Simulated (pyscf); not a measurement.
Single points on ωB97X-D3(BJ)/def2-SVP structures (PySCF, gas phase).

### Question
Estimate the classical barrier height and the reaction energy of I–SiH₂–I (SMILES I[SiH2]I) + H₂O (SMILES O) → HO–SiH(I)–I (SMILES O[SiH](I)I) + H₂ (SMILES [H][H]) at PBE0-D3(BJ)/def2-TZVP. The step runs on the singlet surface, breaks H–Si, H–O and forms O–Si, H–H; take the separated reactants as zero.

### Answer
ΔE‡ = 30.1 kcal/mol, ΔE = -19.0 kcal/mol. ωB97M-D3(BJ)/def2-TZVP gives 32.7 kcal/mol and -20.2 kcal/mol. Zero-point energy shifts the barrier by -0.6 kcal/mol. It is a four-centre exchange, with an imaginary mode of 1458i cm⁻¹. On the reactant side the descent ends in a complex, 4.6 kcal/mol under the separated species and 37.6 kcal/mol under the saddle at ωB97X-D3(BJ)/def2-TZVP. One saddle was located; it need not be the lowest between these sides. Elements past Kr carry the def2 core potentials, without spin-orbit coupling.
